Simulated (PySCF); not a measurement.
Gas-phase reaction: 6 SiH₃ + 2 SiCl₄ → i-Si₄H₁₀ + 4 SiH₂Cl₂

Energies from PySCF, thermal terms from the rigid-rotor harmonic-oscillator model, ideal gas at 1 bar. † marks an energy on the PBE0/def2-TZVP geometry and frequencies. MP2 and CCSD(T) freeze the core. Open shells (unrestricted): SiH₃ (multiplicity 2); the rest are closed-shell singlets. MP2 isn't extrapolated to the basis-set limit. CCSD(T) isn't extrapolated to the basis-set limit.

CCSD(T)/def2-SVP† gives ΔH°(298 K) = -884 kJ.

Task: What do BLYP/def2-TZVP†, MP2/def2-TZVPP†, r2SCAN/def2-TZVP† give?

Result: BLYP/def2-TZVP†: -884 kJ; MP2/def2-TZVPP†: -946 kJ; r2SCAN/def2-TZVP†: -897 kJ. For scale, ΔH°(298 K) is -884 kJ at this level, -981 kJ at ωB97M-V/def2-TZVP†, and runs from -1041 to -721 kJ over the 17 levels computed.
